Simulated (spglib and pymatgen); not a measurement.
**HoGa₂Co₃ in P6/mmm**

Space group P6/mmm (No. 191); a = b = 8.732 Å, c = 3.993 Å, α = β = 90.00°, γ = 120.00°

```
atom  site  symmetry       x       y       z
----  ----  --------  ------  ------  ------
Ho      1a     6/mmm  0.0000  0.0000  0.0000
Ho      2d      -6m2  0.3333  0.6667  0.5000
Ga      6k       m2m  0.3086  0.3086  0.5000
Co      3f       mmm  0.0000  0.5000  0.0000
Co      6l       mm2  0.1854  0.3708  0.0000
```

**Question.** Do the factor-group analysis of the Γ-point phonons.

**Answer.** Point group 6/mmm, 18 atoms in the primitive cell, 54 modes. Γ = 2A1g + 2A2g + 2B1g + B2g + 2E1g + 5E2g + 5A2u + 3B1u + 3B2u + 8E1u + 3E2u. Acoustic: A2u + E1u. IR active: 4A2u + 7E1u. Raman active: 2A1g + 2E1g + 5E2g. Silent: 2A2g + 2B1g + B2g + 3B1u + 3B2u + 3E2u. (Labels as in phonopy's character tables, standard setting.)

The structure is the DFT-relaxed one (GGA, GGA+U or r2SCAN) of Materials Project entry mp-1105905. (spglib and pymatgen; tolerance 0.01 Å.)
